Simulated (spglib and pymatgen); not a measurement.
```cif
data_Ba12Ca8N24Si8
_chemical_formula_sum 'Ba12 Ca8 Si8 N24'
_space_group_name_H-M_alt 'C2/c'
_space_group_IT_number 15
_space_group_name_Hall '-C 2yc'
_cell_length_a 10.14884
_cell_length_b 6.88400
_cell_length_c 13.44097
_cell_angle_alpha 90.000
_cell_angle_beta 101.890
_cell_angle_gamma 90.000
loop_
_atom_site_label
_atom_site_type_symbol
_atom_site_symmetry_multiplicity
_atom_site_Wyckoff_symbol
_atom_site_fract_x
_atom_site_fract_y
_atom_site_fract_z
_atom_site_occupancy
Ba1 Ba 4 e 0.00000 0.59661 0.25000 1
Ba2 Ba 8 f 0.05939 0.26195 0.49265 1
Ca1 Ca 8 f 0.15143 0.06116 0.21853 1
Si1 Si 8 f 0.27920 0.35135 0.07955 1
N1 N 8 f 0.06321 0.04639 0.86994 1
N2 N 8 f 0.28725 0.09062 0.05395 1
N3 N 8 f 0.16773 0.39786 0.16067 1
```

Task: Compute the powder pattern for Co Kα radiation (λ = 1.79026 Å).

Result: Simulated powder pattern, Co Kα, λ = 1.79026 Å (kinematic, ideal powder, no thermal factors, no anomalous dispersion; the 30 strongest lines at most, above 1 %, up to 2θ = 90°):

```tsv
2θ (°)	I/Imax (%)	hkl
15.65	20	(002)
20.77	58	(200)
28.15	45	(-1 1 3)
31.19	15	(021)
31.59	67	(004)
34.14	100	(022)
34.33	22	(-3 1 1)
34.72	16	(-1 1 4)
34.92	18	(310)
35.59	17	(-3 1 2)
36.89	13	(220)
37.30	83	(311)
38.47	19	(-2 2 2)
38.55	85	(-3 1 3)
38.61	27	(023)
38.71	14	(221)
41.73	43	(204)
42.06	26	(222)
42.91	13	(-3 1 4)
47.53	21	(-1 3 1)
52.33	14	(314)+(224)
56.27	34	(-3 3 1)
57.90	16	(-1 1 7)
57.91	15	(026)
58.30	17	(511)
63.98	15	(-6 0 2)
65.13	17	(333)
66.07	13	(226)
66.82	17	(-3 3 5)
78.35	13	(515)
```

Coordinates from mp-1019520 of the Materials Project (computed, not measured). (spglib and pymatgen; tolerance 0.01 Å.)
